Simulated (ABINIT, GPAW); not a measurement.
A GPAW input for a self-consistent single point of VB4Os (P1, 6 atoms in the cell) (DFT LDA (Perdew-Wang 92), plane waves, GPAW PAW datasets LDA (gpaw-data 1.0.1)):

```python
from ase import Atoms
from ase.units import GPa
from gpaw import GPAW, PW, FermiDirac

atoms = Atoms(['V', 'B', 'B', 'B', 'B', 'Os'],
              cell=[[2.877490, 0.000000, 0.000000],
                    [-1.438745, 2.491979, 0.000000],
                    [0.000000, 0.000000, 7.453710]],
              scaled_positions=[[0.015047, 0.018350, 0.003100],
                                [0.018122, 0.033169, 0.709495],
                                [0.021343, 0.010628, 0.283533],
                                [0.283772, 0.606104, 0.790743],
                                [0.309922, 0.652023, 0.202554],
                                [0.351793, 0.679727, 0.510574]],
              pbc=True)

calc = GPAW(mode=PW(950),
            xc='LDA',
            kpts={'size': (8, 8, 3), 'gamma': True},
            occupations=FermiDirac(0.05),
            nbands=-10,
            convergence={'density': 1e-05, 'energy': 1e-05},
            symmetry={'symmorphic': False, 'tolerance': 0.0005},
            maxiter=100)

atoms.calc = calc

energy = atoms.get_potential_energy()
print('Energy (eV):', round(energy, 6))
forces = atoms.get_forces()
print('Forces (eV/Ang):')
print(forces.round(5))
stress = atoms.get_stress()
print('Stress (GPa, Voigt):', (stress / GPa).round(4))
```

Translate this input to ABINIT.

One input that does it (others would too):

```
# VB4Os, PseudoDojo nc-sr-04 LDA standard
pp_dirpath "./"
pseudos "V.upf, B.upf, Os.upf"
acell 5.4376680263 5.4376673077 14.0854705124
rprim
         1.0000000000    0.0000000000    0.0000000000
        -0.5000000661    0.8660253656    0.0000000000
         0.0000000000    0.0000000000    1.0000000000
natom 6
ntypat 3
znucl 23 5 76
typat 1 2 2 2 2 3
xcart
         0.0168966213    0.0457278147    0.0231065010
         0.0044241409    0.0826564515    5.2883699765
         0.0461232872    0.0264847528    2.1133727574
        -0.0554780072    1.5103984398    5.8939690065
        -0.0462973754    1.6248276235    1.5097787753
         0.0343270170    1.6938654097    3.8056705295
      Angstrom
ecut 42
ixc 7
occopt 3
tsmear 0.00183747
nband 28
kptopt 1
ngkpt 8 8 3
nshiftk 1
shiftk 0 0 0
nstep 80
tolvrs 1.0e-11
prtwf 0
prtden 0
prtvol 1
enunit 1
```

Basis settings and potentials, where a program has them, do not carry over. This input uses DFT, LDA (PW92), plane waves, norm-conserving pseudopotentials (PseudoDojo nc-sr-04 LDA standard). LDA parametrisations can differ slightly between programs.

The starting cell comes from a database of computed structures (which also holds hypothetical and non-ambient phases and stackings), without a prior relaxation at this level. Its atoms were displaced at random from the sites of space group no. 187.
